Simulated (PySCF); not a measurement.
Gas-phase reaction: 2 Sb(CH3)3 + 3 CH4 = 2 SbH3 + 3 C3H8

Energies from PySCF (xtb for GFN2), thermal terms from the rigid-rotor harmonic-oscillator model, ideal gas at 1 bar. † marks an energy on the PBE0/def2-TZVP geometry and frequencies; other levels use their own. CCSD(T) freezes the core. All species are closed-shell singlets. Sb: scalar-relativistic def2 core potential, no spin-orbit coupling. CCSD(T) isn't extrapolated to the basis-set limit. The harmonic model lacks anharmonicity and excited electronic states, which grow with temperature; levels with a mode under 35 cm⁻¹ are left out. Internal rotation in C3H8 is treated as a harmonic vibration of one conformer, which makes the entropy rough. Soft modes under 120 cm⁻¹ make the harmonic entropy rough for Sb(CH3)3.

```tsv
level	ΔE electronic, kJ	ΔH°(298 K), kJ	ΔS°(298 K), J/K	ΔG°(1200 K), kJ
BLYP/def2-TZVP†	136	117	-3	141
CCSD(T)/def2-SVP†	41	22	-3	46
GFN2-xTB	-9	-39	-13	-6
HF/def2-TZVP†	87	68	-3	92
PBE/def2-SVP	66	46	-10	79
PBE0/def2-SVP†	57	38	-3	62
PBE0/def2-TZVP	118	99	-3	123
LDA/def2-TZVP†	87	68	-3	92
```
ΔH° is lowest at GFN2-xTB and highest at BLYP/def2-TZVP†. No reference value is set beside these.
